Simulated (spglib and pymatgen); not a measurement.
## TbBe13: a form to analyse

An unreduced description of a crystal follows.

```
CELL_PARAMETERS angstrom
    -13.89553    -8.83399     6.46970
      6.82542     7.57804    -7.24418
      4.14540     1.02307    -5.82518
ATOMIC_POSITIONS crystal
  Be 0.73299 0.85145 0.76107
  Be 0.15363 0.91985 0.11331
  Be 0.65363 0.27209 0.76107
  Be 0.88075 0.37409 0.23843
  Be 0.50587 0.27209 0.23843
  Be 0.94331 0.49921 0.88619
  Be 0.50587 0.85145 0.30683
  Be 0.00587 0.27209 0.46555
  Be 0.73299 0.07857 0.65907
  Be 0.50587 0.62433 0.11331
  Be 0.88075 0.14697 0.11331
  Be 0.38075 0.72633 0.53395
  Be 0.15363 0.27209 0.53395
  Be 0.65363 0.91985 0.23843
  Be 0.38075 0.37409 0.65907
  Be 0.15363 0.14697 0.01131
  Be 0.00587 0.85145 0.65907
  Be 0.00587 0.62433 0.53395
  Be 0.38075 0.14697 0.46555
  Be 0.88075 0.72633 0.30683
  Be 0.23299 0.07857 0.53395
  Be 0.73299 0.72633 0.23843
  Be 0.23299 0.85145 0.11331
  Be 0.23299 0.72633 0.01131
  Be 0.65363 0.14697 0.65907
  Be 0.44331 0.49921 0.88619
  Tb 0.19331 0.49921 0.88619
  Tb 0.69331 0.49921 0.88619
```

Question: Find the space group, the conventional cell and the occupied Wyckoff positions.

Answer: Cubic, point group m-3m, Pearson symbol cF112; the primitive cell holds 28 atoms. Sites, in one of the equivalent choices of origin:

Space group Fm-3c (No. 226); a = b = c = 10.2141 Å, α = β = γ = 90.00°

| atom | site | symmetry | x | y | z |
|---|---|---|---|---|---|
| Tb | 8a | 432 | 0.2500 | 0.2500 | 0.2500 |
| Be | 8b | m-3. | 0.0000 | 0.0000 | 0.0000 |
| Be | 96i | m.. | 0.0000 | 0.1761 | 0.1136 |

Coordinates from mp-12615 of the Materials Project (computed, not measured). (spglib and pymatgen; tolerance 0.01 Å.)
